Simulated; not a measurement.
## How many bands does the GW gap of ZrSSe/PtSe2 (heterobilayer) need?

Aim: see how the G0W0 gap of ZrSSe/PtSe2 (heterobilayer) on PBE moves with empty bands and screening cutoff, and what each rung costs.

Program: an electronic-structure code. Level of theory: G0W0 on PBE, plane waves, PAW; PAW set soft_1. Results are calculated unless marked as measured.

## (1) Set-up

The cell holds 6 atoms: 1 Zr, 1 S, 3 Se and 1 Pt. Cell: a = 3.705 Å, b = 3.705 Å, c = 40.300 Å, α = 90.0°, β = 90.0°, γ = 120.0°. Regions: layer 1 (ZrSSe), 3 atoms (1 Zr, 1 S and 1 Se); layer 2 (PtSe2), 3 atoms (1 Pt and 2 Se). Vacuum lies along c.

The structure was relaxed with PBE-D3(BJ). The runs that relaxed it are not among those shown. Spin-orbit coupling is left out unless a step names it. The Coulomb interaction is cut off across the vacuum.

## (2) 285 empty bands, screening to 41 eV

G0W0 replaces the xc potential by the self-energy, built once from these orbitals. Only a window of levels is corrected, while the sums run over the empty bands that the input names. This step takes PAW set soft_1 files.

Input file input.yaml:

```yaml
crystal:
  lattice:
    - [3.7047454637, 0.0, 0.0]
    - [-1.8523727319, 3.2084036862, 0.0]
    - [0.0, 0.0, 40.3]
  atoms:
    - { symbol: Zr, position: [0.0, 0.0, 0.4343885896] }
    - { symbol: S, position: [0.3333333333, 0.6666666667, 0.4691742586] }
    - { symbol: Se, position: [0.6666666667, 0.3333333333, 0.3936593171] }
    - { symbol: Pt, position: [0.3333333333, 0.6666666667, 0.5734455642] }
    - { symbol: Se, position: [0.0, 0.0, 0.6063406829] }
    - { symbol: Se, position: [0.6666666667, 0.3333333333, 0.5407363296] }
  periodic: [true, true, false]
kpoints:
  mp_grid: { grid: [6, 6, 1] }
hamiltonian:
  xc: pbe
  pseudopotentials: { kind: paw, paw: { folder: soft_1 } }
scf:
  occupations: { method: fixed }
gw:
  n_empty_bands: 285
  ecut_chi: 41
  qp_bands: [v2, c2]
  qp_kpoints: band_edges
  screening: { model: contour_deformation }
```

Command:

```bash
$ dft run input.yaml --threads 4 --pin off --max-ram 17510MiB --backend cpu --events-out ev --progress --plain --runs-dir out
```

Numbers of over 12 decimals in the logs are rounded to 6 here.

What it wrote:

```text
Engine: dft, x86_64-unknown-linux-gnu
Pseudopotentials: kind: paw
Pseudopotential: Zr, paw, valence charge 12, recommended cutoff 420 eV (normal), soft_1/Zr.paw
Pseudopotential: S, paw, valence charge 6, recommended cutoff 420 eV (normal), soft_1/S.paw
Pseudopotential: Se, paw, valence charge 16, recommended cutoff 420 eV (normal), soft_1/Se.paw
Pseudopotential: Pt, paw, valence charge 18, recommended cutoff 420 eV (normal), soft_1/Pt.paw
Functional definition: PBE
  parameter kappa = 0.804
  parameter beta = 0.066725
  exchange = pbe_x(kappa = kappa, mu = beta*pi^2/3)
  correlation = pbe_c(beta = beta)
Crystal: 6 atoms, lattice volume = 479.019 Å³
Basis set: ecut = 420 eV, 9375 PW (Γ)
Bands: 51, of which v1, the nominal top of the filled ones, is band 42 counted from 1 (41 counted from 0)
Symmetry: 6 space group operations
Space group: P3m1 (ITA 156), of the structure as read, at distance tolerance 7.8e-5 Å
k-points: 7 of 36 (time reversal used)
Non-local potential: Zr, projectors of the file, l = 0: 3, l = 1: 2, l = 2: 2, l = 3: 1
Non-local potential: S, projectors of the file, l = 0: 2, l = 1: 2, l = 2: 1
Non-local potential: Se, projectors of the file, l = 0: 2, l = 1: 2, l = 2: 3, l = 3: 1
Non-local potential: Pt, projectors of the file, l = 0: 3, l = 1: 2, l = 2: 2, l = 3: 1
PAW form: soft (Blöchl's): semilocal exchange-correlation on the pseudo side does not see the compensation charge
PAW one-centre angular grid: Zr, 590 points (default); XC on 64 Gauss nodes
PAW one-centre angular grid: S, 110 points (default); XC on 64 Gauss nodes
PAW one-centre angular grid: Se, 590 points (default); XC on 64 Gauss nodes
PAW one-centre angular grid: Pt, 590 points (default); XC on 64 Gauss nodes
Initial wavefunctions: pseudopotential atomic-orbital guess
Functional: x = pbe(κ = 0.804, μ = 0.219515), c = pbe(β = 0.066725)
SCF iter   1: F=—  HF=-34024.838401 eV  |F-HF|=—  |Δ(HF+E_count)|=         —  Δρ=3.38e-2  dr2=7.40e0  ethr=3.10e-3  ⟨swp⟩=6.4  Hψ=1476  notcnv=0  defer=47
preconditioner: auto → Resta (q_TF=auto, 2.041 Å⁻¹)  ε∞=2.5  [insulator: Δε(μ)=0.172 eV  Ē_g=8.456 eV  n_scr=68 (ndim 8)  ℏωp=10.5 eV  f_vac=0.698  ε∞_Penn≈2.5  vacuum switching on, ρ_ref=5.2e-3 e/Å³]
SCF iter   2: F=—  HF=-34024.007845 eV  |F-HF|=—  |Δ(HF+E_count)|=   8.31e-1  Δρ=1.85e-2  dr2=4.18e0  ethr=3.10e-3  ⟨swp⟩=4.0  Hψ=877  notcnv=0  defer=47
SCF iter   3: F=—  HF=-34023.454027 eV  |F-HF|=—  |Δ(HF+E_count)|=   5.54e-1  Δρ=9.16e-3  dr2=8.19e-1  ethr=3.10e-3  ⟨swp⟩=3.0  Hψ=657  notcnv=0  defer=44
SCF iter   4: F=—  HF=-34023.442701 eV  |F-HF|=—  |Δ(HF+E_count)|=   1.13e-2  Δρ=6.21e-3  dr2=8.59e-1  ethr=9.74e-4  ⟨swp⟩=4.3  Hψ=621  notcnv=0  defer=46
SCF iter   5: F=—  HF=-34023.390622 eV  |F-HF|=—  |Δ(HF+E_count)|=   5.21e-2  Δρ=3.14e-3  dr2=1.26e-1  ethr=9.74e-4  ⟨swp⟩=2.6  Hψ=467  notcnv=0  defer=45
SCF iter   6: F=—  HF=-34023.380571 eV  |F-HF|=—  |Δ(HF+E_count)|=   1.01e-2  Δρ=1.29e-3  dr2=3.52e-2  ethr=1.50e-4  ⟨swp⟩=3.1  Hψ=584  notcnv=0  defer=47
SCF iter   7: F=—  HF=-34023.378427 eV  |F-HF|=—  |Δ(HF+E_count)|=   2.14e-3  Δρ=3.66e-4  dr2=1.64e-3  ethr=4.19e-5  ⟨swp⟩=2.9  Hψ=518  notcnv=0  defer=49
SCF iter   8: F=—  HF=-34023.378505 eV  |F-HF|=—  |Δ(HF+E_count)|=   7.83e-5  Δρ=1.54e-4  dr2=1.89e-4  ethr=1.95e-6  ⟨swp⟩=3.0  Hψ=572  notcnv=0  defer=48
SCF iter   9: F=—  HF=-34023.378589 eV  |F-HF|=—  |Δ(HF+E_count)|=   8.35e-5  Δρ=5.93e-5  dr2=3.22e-5  ethr=2.25e-7  ⟨swp⟩=3.1  Hψ=599  notcnv=0  defer=47
SCF iter  10: F=—  HF=-34023.378602 eV  |F-HF|=—  |Δ(HF+E_count)|=   1.33e-5  Δρ=2.19e-5  dr2=2.11e-6  ethr=3.84e-8  ⟨swp⟩=3.0  Hψ=629  notcnv=0  defer=42
SCF iter  11: F=—  HF=-34023.378605 eV  |F-HF|=—  |Δ(HF+E_count)|=   2.62e-6  Δρ=4.77e-6  dr2=1.15e-7  ethr=2.52e-9  ⟨swp⟩=3.0  Hψ=661  notcnv=0  defer=42
SCF iter  12: F=-34023.378605 eV  HF=-34023.378605 eV  |F-HF|=2.95e-8  |Δ(HF+E_count)|=   1.95e-7  Δρ=2.29e-6  dr2=3.42e-8  ethr=1.19e-10  ⟨swp⟩=21.9  Hψ=1923  notcnv=0
SCF 1 converged in 12 iterations: F = -34023.378605 eV  dr2 = 3.42e-8
  greatest PAW one-centre occupation: 1.000 electrons in one spin orbital (limit 2), on the Pt atom at site 3 (counted from 0), in its partial waves of l = 0
NSCF: frozen V_eff on 7 k-points
G₀W₀ screening: q 1/7
[... further progress lines ...]
SCF converged after 12 iterations
Free energy (F): -34023.378605 eV
Harris-Foulkes:  -34023.378605 eV  (|F-HF|=2.95e-8)
Internal energy: -34023.378605 eV  (E = F + TS)
E sigma→0 (E₀):  -34023.378605 eV
Fermi energy:    -5.664404 eV
--- Per-component energies (eV) ---
  E_band       = -2853.039381
  E_kinetic    = 1349.389225
  E_local      = -354969.622801  (includes V_loc(G=0)·N_el)
  E_nonlocal   = -751.700580
  E_hartree    = 176657.129914
  E_xc         = -732.116008
  E_vxc        = -809.045803  (∫ρ·V_xc dr)
  E_paw        = -19446.326476  (= ΣΔE_a)
  E_vpaw       = -986.307033  (= ΣTr[D̂ρ^β])
  E_aug_tail   = -0.000006  (compensation charges beyond the density's cutoff)
  E_ewald      = 163869.868127
  E_smearing   = -0.000000  (= −TS)
  E_closure    = 0.000000  (closes the sum)
  Σ components = -34023.378605   (vs F -34023.378605, Δ=0.00e0)
--- Band table (eV; the first three rows and the last of 7) ---
  k-point 0: bands = [... 38 lower, -5.8368, -5.8368, -5.6829, -5.6829, -4.5577, -4.5577, -3.7431, -2.7340, ... 5 higher]
  k-point 1: bands = [... 38 lower, -6.4436, -5.9385, -5.7633, -5.6644, -4.5771, -4.0375, -3.8028, -3.2788, ... 5 higher]
  k-point 2: bands = [... 38 lower, -6.8773, -6.8402, -6.5216, -6.2714, -5.0079, -3.8287, -3.1863, -3.0619, ... 5 higher]
  k-point 6: bands = [... 38 lower, -7.8054, -7.6603, -6.6739, -6.6700, -4.0039, -3.9597, -3.7012, -3.2880, ... 5 higher]
  ° read free of the cell's end (the report's vacuum.weakly_bound_levels)
--- G₀W₀: contour deformation, 8 samples at zero and on the imaginary axis and 2 off it, 36 q-points, 285 empty bands' worth ---
  eigenvalues of the whole cell's RPA ε∞ on this k-mesh (on a slab, of 1 + 4πα/V) = 1.2431, 6.2273, 6.2273; static W/v taken at q = 0 is 0.331827
  gw.qp_kpoints: band_edges: 6 of 7 stored k-points solved, in 1 pass; an edge of the gap read off the rows below is read off those points alone
    valence top: of the k-points left out ik 5 came nearest to being solved in a further pass, in band 42 (counted from 1, as in the quasiparticle table): it holds the edge there only if its correction is more favourable than any solved in that band by at least 0.654 eV; those differ by 0.205 eV
    conduction bottom: of the k-points left out ik 5 came nearest to being solved in a further pass, in band 43 (counted from 1, as in the quasiparticle table): it holds the edge there only if its correction is more favourable than any solved in that band by at least 0.772 eV; those differ by 0.150 eV
    ik  band        ε_KS         Σx   Σc(E_QP)       V_xc       Z   E_QP_lin       E_QP  E_QP is
     0    41     -5.6829   -17.6884     1.6756   -16.0825  0.7215    -5.6133    -5.6131  root
     0    42     -5.6829   -17.6884     1.6756   -16.0825  0.7215    -5.6133    -5.6131  root
     0    43     -4.5577   -10.4920    -4.5918   -15.9259  0.7100    -3.6677    -3.7156  root
     0    44     -4.5577   -10.4920    -4.5918   -15.9259  0.7100    -3.6677    -3.7156  root
     1    41     -5.7633   -19.4645     2.0649   -17.4647  0.7206    -5.6984    -5.6981  root
     1    42     -5.6644   -19.0682     1.9553   -17.1675  0.7180    -5.6099    -5.6098  root
     1    43     -4.5771   -10.4129    -4.2892   -15.4729  0.7072    -3.7727    -3.8063  root
     1    44     -4.0375   -15.7793    -2.4847   -18.9267  0.7262    -3.3546    -3.3748  root
     2    41     -6.5216   -21.1528     2.7170   -18.4466  0.7076    -6.5108    -6.5108  root
     2    42     -6.2714   -20.6386     2.6397   -17.9828  0.7036    -6.2876    -6.2876  root
     2    43     -5.0079   -10.2198    -3.9650   -14.8879  0.7156    -4.2783    -4.3047  root
     2    44     -3.8287   -16.2067    -2.6222   -19.5227  0.7189    -3.1095    -3.1348  root
     3    41     -7.0816   -17.1694     2.3956   -14.6825  0.6828    -7.1737    -7.1730  root
     3    42     -6.8242   -17.6023     2.3024   -15.1646  0.7032    -6.9595    -6.9595  root
     3    43     -5.1870   -10.2311    -3.8417   -14.7647  0.7170    -4.4709    -4.4950  root
     3    44     -3.2397   -16.9804    -3.0074   -20.7321  0.6981    -2.4591    -2.4954  root
     4    41     -6.3246   -22.7073     3.0504   -19.6614  0.7049    -6.3201    -6.3201  root
     4    42     -5.7650   -19.6771     2.2098   -17.4887  0.7161    -5.7436    -5.7436  root
     4    43     -4.2808   -10.3478    -4.5031   -15.6161  0.7003    -3.4807    -3.5157  root
     4    44     -4.0044   -13.8255    -3.1296   -17.6396  0.7181    -3.2953    -3.3199  root
     6    41     -6.6739   -25.1289     3.7035   -21.4239  0.6966    -6.6754    -6.6754  root
     6    42     -6.6700   -25.1595     3.7376   -21.4105  0.6945    -6.6813    -6.6813  root
     6    43     -4.0039   -13.8295    -3.3645   -17.8940  0.7161    -3.2786    -3.3039  root
     6    44     -3.9597   -15.7362    -2.7912   -19.2182  0.7184    -3.2442    -3.2687  root
```

Run time: 2.4 min. Hardware: 4 threads of AMD EPYC 7R13 (Zen 3), shared host; peak memory 3.7 GiB.

In the SCF lines HF is the Harris–Foulkes energy and dr2 the Hartree energy of the density residual, in eV; the loop may stop once dr2 is under the threshold and the program's other checks hold. Hψ counts applications of the Hamiltonian.

Numbers from this step:

```
bands summed                                 : 327
plane waves in the screening matrix          : 241
q-points in the mesh                         : 36
G0W0 gap on the mesh                         : 1.115 eV
k of the valence top                         : 0, 0.1667, 0
k of the conduction bottom                   : 0, -0.5, 0
starting gap on the mesh                     : 0.4774 eV
Z at the valence top                         : 0.7180
Z at the conduction bottom                   : 0.7170
least direct G0W0 gap on the computed points : 1.803 eV
```

The gap on the mesh goes from 0.48 eV to 1.11 eV, a correction of +0.64 eV. Between the two edge states, bare exchange in place of the xc potential would open the gap by 6.43 eV, and correlation takes back 5.80 eV.

## (3) 706 empty bands, screening to 75 eV

Another rung: the empty bands reach about as high as the screening cutoff, so the two stay in balance.

Changes to input.yaml since step 2:

```diff
@@ -20,5 +20,6 @@
   occupations: { method: fixed }
+  convergence: { dr2_threshold: 1.0e-10 }
 gw:
-  n_empty_bands: 285
-  ecut_chi: 41
+  n_empty_bands: 706
+  ecut_chi: 75.0
   qp_bands: [v2, c2]
```

What it wrote:

```text
[...]
Crystal: 6 atoms, lattice volume = 479.019 Å³
Basis set: ecut = 420 eV, 9375 PW (Γ)
Bands: 51, of which v1, the nominal top of the filled ones, is band 42 counted from 1 (41 counted from 0)
Symmetry: 6 space group operations
[...]
k-points: 7 of 36 (time reversal used)
[...]
SCF iter   1: F=—  HF=-34024.838401 eV  |F-HF|=—  |Δ(HF+E_count)|=         —  Δρ=3.38e-2  dr2=7.40e0  ethr=3.10e-3  ⟨swp⟩=6.4  Hψ=1476  notcnv=0  defer=47
[...]
SCF iter  17: F=-34023.378605 eV  HF=-34023.378605 eV  |F-HF|=1.16e-10  |Δ(HF+E_count)|=  1.46e-11  Δρ=4.25e-8  dr2=2.95e-11  ethr=1.00e-12  ⟨swp⟩=21.3  Hψ=1747  notcnv=0
SCF 1 converged in 17 iterations: F = -34023.378605 eV  dr2 = 2.95e-11
[...]
NSCF: frozen V_eff on 7 k-points
WARN: eigensolver did not converge (k=0): 2 band(s) unlocked after 6 eigensolves, warm-restarted (20 sweeps on the last) at ethr=1.83e-11 eV (storage-precision floor; scheduled 1.00e-12 eV) (lowest unlocked band 751, counted from 0; max residual 2.00e-4 eV among the unlocked bands, 2.00e-4 eV over every band; other slots of this pass that fall short are told together in one closing line; warning suppressed until the next SCF loop or pass starts)
G₀W₀ screening: q 1/7
[... further progress lines ...]
SCF converged after 17 iterations
Free energy (F): -34023.378605 eV
[...]
Internal energy: -34023.378605 eV  (E = F + TS)
E sigma→0 (E₀):  -34023.378605 eV
Fermi energy:    -5.664366 eV
[...]
--- Band table (eV; the first three rows and the last of 7) ---
[...]
° read free of the cell's end (the report's vacuum.weakly_bound_levels)
[...]
band pass: the eigensolver left bands unlocked in 1 slot; of largest residual, k=0: 1 band unlocked, the lowest band 752 (counted from 1), max residual 2.00e-4 eV over all its bands; `*` marks the rows of those k-points, and any row can be off: every row's sums read bands of every k-point
[...]
0    41     -5.6829   -17.6884     1.3501   -16.0826  0.7155    -5.9412    -5.9386  root *
     0    42     -5.6829   -17.6884     1.3501   -16.0826  0.7155    -5.9412    -5.9386  root *
     0    43     -4.5577   -10.4920    -4.8313   -15.9259  0.7046    -3.9317    -3.9550  root *
     0    44     -4.5577   -10.4920    -4.8313   -15.9259  0.7046    -3.9317    -3.9550  root *
     1    41     -5.7633   -19.4646     1.7491   -17.4648  0.7150    -6.0165    -6.0140  root
     1    42     -5.6644   -19.0686     1.6625   -17.1678  0.7118    -5.9049    -5.9027  root
     1    43     -4.5771   -10.4128    -4.5229   -15.4729  0.7024    -4.0256    -4.0400  root
     1    44     -4.0374   -15.7793    -2.7371   -18.9267  0.7211    -3.6205    -3.6272  root
     2    41     -6.5215   -21.1531     2.4314   -18.4467  0.7025    -6.8001    -6.7964  root
     2    42     -6.2714   -20.6388     2.3764   -17.9829  0.6982    -6.5546    -6.5509  root
     2    43     -5.0079   -10.2198    -4.1855   -14.8879  0.7108    -4.5139    -4.5252  root
     2    44     -3.8286   -16.2067    -2.8848   -19.5228  0.7128    -3.3892    -3.3974  root
[...]
6    41     -6.6738   -25.1290     3.4544   -21.4240  0.6912    -6.9278    -6.9245  root
     6    42     -6.6699   -25.1596     3.4883   -21.4106  0.6894    -6.9341    -6.9306  root
     6    43     -4.0039   -13.8287    -3.6135   -17.8935  0.7110    -3.5433    -3.5526  root
     6    44     -3.9596   -15.7362    -3.0444   -19.2183  0.7130    -3.5135    -3.5219  root
```

It took 16 min on 4 threads; peak memory 10 GiB; 61 min of CPU time.

This step gave:

```yaml
bands_summed: 748
plane_waves_in_the_screening_matrix: 747
q_points_in_the_mesh: 36
g0w0_gap_on_the_mesh: 1.188 eV
k_of_the_valence_top: 0, 0.1667, 0
k_of_the_conduction_bottom: 0, -0.5, 0
starting_gap_on_the_mesh: 0.4774 eV
z_at_the_valence_top: 0.7118
z_at_the_conduction_bottom: 0.7122
least_direct_g0w0_gap_on_the_computed_points: 1.863 eV
```

Against the run with 6×6×1 mesh, 285 empty bands, screening to 41 eV, PAW set soft_1 files, the gap moves by +0.07 eV.

## (4) Convergence and cost

Times are wall times on 4 threads of AMD EPYC 7R13 (Zen 3), shared host, good to a factor of about two.

| mesh | files | frequency | bands summed | cutoff (eV) | start (eV) | G0W0 (eV) | time | host memory (GiB) |
| --- | --- | --- | --- | --- | --- | --- | --- | --- |
| 6×6×1 | PAW set soft_1 | contour deformation | 327 | 41 | 0.477 | 1.115 | 2.4 min | 3.7 |
| 6×6×1 | PAW set soft_1 | contour deformation | 748 | 75 | 0.477 | 1.188 | 16 min | 10 |

How the two edges are built up, in eV (the quasiparticle level is the starting level plus Σx plus Σc less Vxc):

| run | edge | start | Σx | Σc | Vxc | Z | QP |
| --- | --- | --- | --- | --- | --- | --- | --- |
| 327 bands | valence top | -5.66 | -19.07 | 1.96 | -17.17 | 0.72 | -5.61 |
| 327 bands | conduction bottom | -5.19 | -10.23 | -3.84 | -14.76 | 0.72 | -4.50 |
| 748 bands | valence top | -5.66 | -19.07 | 1.66 | -17.17 | 0.71 | -5.90 |
| 748 bands | conduction bottom | -5.19 | -10.23 | -4.06 | -14.76 | 0.71 | -4.71 |

## (5) Summary of results

| Quantity | Value |
| --- | --- |
| 327 bands, 41 eV | 1.115 eV |
| 748 bands, 75 eV | 1.188 eV |
| estimated limit in bands and cutoff | 1.25 eV |
| mesh and start | 6×6×1, PBE |

A line in one over the bands through the two rungs gives 1.25 eV, +0.06 eV from the top rung; with two points alone it is an unchecked estimate. The rungs stand 0.13 eV (327 bands) and 0.06 eV (748 bands) from it. From 327 to 748 bands the gap moves by +0.07 eV while the time grows 6.6-fold. Σc changes by −0.29 eV at the valence top and −0.22 eV at the conduction bottom, so the levels themselves move more than the gap between them. The 6×6×1 mesh misses a band edge: over a band path and the mesh of a run apart the PBE gap is 0.43 eV, so the G0W0 gap over the zone may lie about 0.05 eV below its value on the mesh. The mesh in the plane is coarse for a sheet; gap and any exciton binding can still move on denser ones. The runs have no spin polarisation. For a closed low-spin shell that is the natural state; where a d or f shell is open it is a constraint, and the gap is then not the crystal's own. With d states at the gap, one-shot GW leans hard on its start. The many-body steps are scalar-relativistic: spin-orbit coupling is not in them.

[Paths, hosts, dates, memory and timing lines, banners, echoed tables and standing remarks are left out of the program output.]

[Logs are printed without paths, hosts, clocks, repeated set-up lines and the standing remarks that a program may print on its own settings, such as how far it seeks lower states.]

[Runs of the session that timed out or met a known fault of the program may be left out.]

[Cells called generated may have been cut or substituted from an entry of the Crystallography Open Database or the Materials Project.]

[Hosts, paths, dates, database ids (printed as entryN), source tags and the programs' standing remarks are cut or masked in the printed files.]
